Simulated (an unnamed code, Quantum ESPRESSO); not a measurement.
# Al2Te2, 2 layers, AA' stacking: the dipole at a withheld member of a series

Method. Quantum ESPRESSO 7.5, PBE, GBRV ultrasoft. Cell and atoms are relaxed without a field with a D3(BJ) correction and then held. Sawtooth field with dipole correction, 17 Å of vacuum in the starting cell, Fermi-Dirac smearing of 0.002 Ry; bands along a path at each field. The series steps the field along the normal.

```tsv
field along the normal	dipole (e Å)
0 V/Å	−0.000
0.05 V/Å	0.058
0.2 V/Å	0.233
0.3 V/Å	0.350
0.4 V/Å	0.467
```

One more run was made and is withheld. What is the dipole at 0.1 V/Å?

**Fit.** The rows at 0.05 V/Å and 0.2 V/Å give a slope of (0.233 − (0.058))/(0.2 − (0.05)) = 1.167, so a straight line gives 0.116 e Å. A parabola through these and the row at 0 V/Å gives 0.116 e Å.

**The withheld run.** 0.117 e Å. The line misses by −0.001 and the parabola by −0.001 e Å. Both misses are under 5 % of the step from the nearer row.

Caveats: Ions are held; semilocal gaps are too small; in strong fields empty levels can belong to the vacuum; one stacking. Members without a usable value, or on the other side of zero field or charge, are not listed.

Wall times in the study that this comes from, which may hold more runs than are used here (PBE, AlTe, 8 atoms), all on 4 MPI ranks of Arm Neoverse V2, shared host:

| program | run | k-mesh | cutoff | runs | wall time |
| --- | --- | --- | --- | --- | --- |
| Quantum ESPRESSO's pw.x | SCF | 6×6×1 | 40 Ry | 11 | 28 to 84 s each |
| Quantum ESPRESSO's pp.x | post-processing | – | – | 11 | 0.89 to 0.9 s each |
| Quantum ESPRESSO's pw.x | bands at fixed density | – | 40 Ry | 11 | 31 to 38 s each |

Each time is that of one step. Some steps read the files of earlier runs, which need not all be listed here.

[Logs are printed without paths, hosts, clocks, repeated set-up lines and the standing remarks that a program may print on its own settings, such as how far it seeks lower states.]
